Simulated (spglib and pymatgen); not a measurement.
```
SmCuSb2
1.0
    4.33233     0.00000     0.00000
    0.00000     4.33233     0.00000
    0.00000     0.00000    10.04303
Sm Cu Sb
2 2 4
Direct
  0.00000   0.50000   0.75172
  0.50000   0.00000   0.24828
  0.50000   0.50000   0.50000
  0.00000   0.00000   0.50000
  0.50000   0.50000   0.00000
  0.00000   0.00000   0.00000
  0.00000   0.50000   0.34821
  0.50000   0.00000   0.65179
```

Question: Give the reciprocal lattice vectors (with 2π) and the volume of the Brillouin zone.

Answer: rows in 1/Å:
```
1.4503  0.0000  0.0000
0.0000  1.4503  0.0000
0.0000  0.0000  0.6256
```

Zone volume 1.316 Å⁻³.

Question: How many irreducible k-points remain of a Γ-centred 8×8×4 mesh, with time reversal?

Answer: 45 of 256.

Coordinates from mp-1080116 of the Materials Project (computed, not measured). By spglib and pymatgen, symprec 0.01 Å.
